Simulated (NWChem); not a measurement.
Molecule: fluoroethylene carbonate (C3H3FO3); SMILES O=C1OC[C@H](F)O1

```xyz
10

O     -0.5797    -2.1963     0.2466
C     -0.1639    -1.1108     0.0377
O      1.0869    -0.6820     0.2820
C      1.2518     0.6338    -0.2006
C     -0.1799     1.0968    -0.4428
F     -0.6285     1.8328     0.6060
O     -0.8879    -0.0924    -0.5144
H      1.7493     1.2537     0.5568
H      1.8474     0.6217    -1.1269
H     -0.3426     1.6763    -1.3632
```
Atoms are numbered in this order, from 1.

Results from NWChem. Pople sets run with spherical d functions. Structure relaxed at the PBE0/def2-SVP level. Level PBE/6-31G*: energy and gradient; each run changes one setting, and changes count from the defaults (medium grid, exact Coulomb integrals, symmetry on).

```csv
setting,size of the energy change (μHa),largest change of a gradient component (μHa/bohr),"time, defaults = 1 (rough)"
defaults,< 10,< 30,about 1
tight SCF thresholds and tolerances,< 10,< 30,about 1
symmetry off,< 10,other frame,about 1
extra-fine grid,< 10,40,2
coarse grid,40,200,about 1
```
